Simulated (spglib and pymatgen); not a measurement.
# K$_{3}$NaRe$_{2}$O$_{9}$ in P6₃/mmc

Space group P6₃/mmc (No. 194); a = b = 6.126 Å, c = 14.551 Å, α = β = 90.00°, γ = 120.00°

```csv
atom,site,symmetry,x,y,z
K,2b,-6m2,0.0000,0.0000,0.2500
K,4f,3m.,0.3333,0.6667,0.1165
Na,2a,-3m.,0.0000,0.0000,0.0000
Re,4f,3m.,0.6667,0.3333,0.1492
O,6h,mm2,0.5308,0.0616,0.2500
O,12k,.m.,0.3658,0.1829,0.0936
```

Q: Do the factor-group analysis of the Γ-point phonons.

A: Point group 6/mmm, 30 atoms in the primitive cell, 90 modes. Γ = 5A1g + 2A2g + 6B1g + B2g + 6E1g + 8E2g + A1u + 7A2u + 2B1u + 6B2u + 9E1u + 7E2u. Acoustic: A2u + E1u. IR active: 6A2u + 8E1u. Raman active: 5A1g + 6E1g + 8E2g. Silent: 2A2g + 6B1g + B2g + A1u + 2B1u + 6B2u + 7E2u. (Labels as in phonopy's character tables, standard setting.)

Structure: Materials Project mp-541393, relaxed with DFT. Analysis: spglib and pymatgen, 0.01 Å.
